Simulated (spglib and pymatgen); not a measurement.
Space group P4/mnc (No. 128); a = b = 8.109 Å, c = 12.272 Å, α = β = γ = 90.00°

```json
[
 {"atom": "Rb", "site": "4d", "symmetry": "2.22", "x": "0.0000", "y": "0.5000", "z": "0.2500"},
 {"atom": "Te", "site": "2a", "symmetry": "4/m..", "x": "0.0000", "y": "0.0000", "z": "0.0000"},
 {"atom": "I", "site": "4e", "symmetry": "4..", "x": "0.0000", "y": "0.0000", "z": "0.2420"},
 {"atom": "I", "site": "8h", "symmetry": "m..", "x": "0.2034", "y": "0.3031", "z": "0.0000"}
]
```

Decompose the zone-centre vibrations into irreducible representations and say which are IR or Raman active.

Point group 4/mmm, 18 atoms in the primitive cell, 54 modes. Γ = 3A1g + 4A2g + 3B1g + 2B2g + 6Eg + 3A1u + 4A2u + 2B1u + B2u + 10Eu. Acoustic: A2u + Eu. IR active: 3A2u + 9Eu. Raman active: 3A1g + 3B1g + 2B2g + 6Eg. Silent: 4A2g + 3A1u + 2B1u + B2u. (Labels as in phonopy's character tables, standard setting.)

Coordinates from mp-28070 of the Materials Project (computed, not measured). Analysis: spglib and pymatgen, 0.01 Å.
